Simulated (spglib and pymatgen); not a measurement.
Total pair distribution g(r) of the ideal crystal, all pairs weighted alike, broadened by a Gaussian of σ = 0.08 Å:

| r (Å) | g(r) |
|---|---|
| 1.6 | 0.00 |
| 1.7 | 0.01 |
| 1.8 | 0.18 |
| 1.9 | 1.17 |
| 2.0 | 2.12 |
| 2.1 | 1.44 |
| 2.2 | 1.10 |
| 2.3 | 0.61 |
| 2.4 | 0.14 |
| 2.5 | 0.13 |
| 2.6 | 0.09 |
| 2.7 | 0.57 |
| 2.8 | 2.20 |
| 2.9 | 3.40 |
| 3.0 | 3.02 |
| 3.1 | 2.19 |
| 3.2 | 1.29 |
| 3.3 | 0.23 |
| 3.4 | 0.04 |
| 3.5 | 0.30 |
| 3.6 | 0.90 |
| 3.7 | 0.95 |
| 3.8 | 0.43 |
| 3.9 | 0.42 |
| 4.0 | 0.68 |
| 4.1 | 0.80 |
| 4.2 | 1.13 |
| 4.3 | 0.81 |
| 4.4 | 0.36 |
| 4.5 | 0.30 |
| 4.6 | 0.78 |
| 4.7 | 1.84 |
| 4.8 | 1.54 |
| 4.9 | 0.75 |
| 5.0 | 1.16 |
| 5.1 | 2.01 |
| 5.2 | 2.49 |
| 5.3 | 1.58 |
| 5.4 | 0.67 |
| 5.5 | 0.54 |
| 5.6 | 0.32 |
| 5.7 | 0.20 |
| 5.8 | 0.44 |
| 5.9 | 1.33 |
| 6.0 | 1.55 |

### Question
To which candidate does the pair distribution belong?
A) Ba3Dy2WO9, Immm (No. 71), a = 6.1043 Å, b = 8.6545 Å, c = 18.3288 Å, α = β = γ = 90.00°
B) Sr2DyRuO6, P2₁/c (No. 14), a = 5.8460 Å, b = 5.8539 Å, c = 10.0970 Å, α = γ = 90.00°, β = 125.11°
C) Ba3DyRu2O9, P6₃/mmc (No. 194), a = b = 5.9586 Å, c = 14.5986 Å, α = β = 90.00°, γ = 120.00°

### Answer
C, Ba3DyRu2O9, P6₃/mmc (No. 194), a = b = 5.9586 Å, c = 14.5986 Å, α = β = 90.00°, γ = 120.00°

Other candidates: Sr2DyRuO6, DFT-relaxed, Materials Project mp-1188108; Ba3Dy2WO9, DFT-relaxed, Materials Project mp-1228348.

Structure: Materials Project mp-541720, relaxed with DFT. By spglib and pymatgen, symprec 0.01 Å.
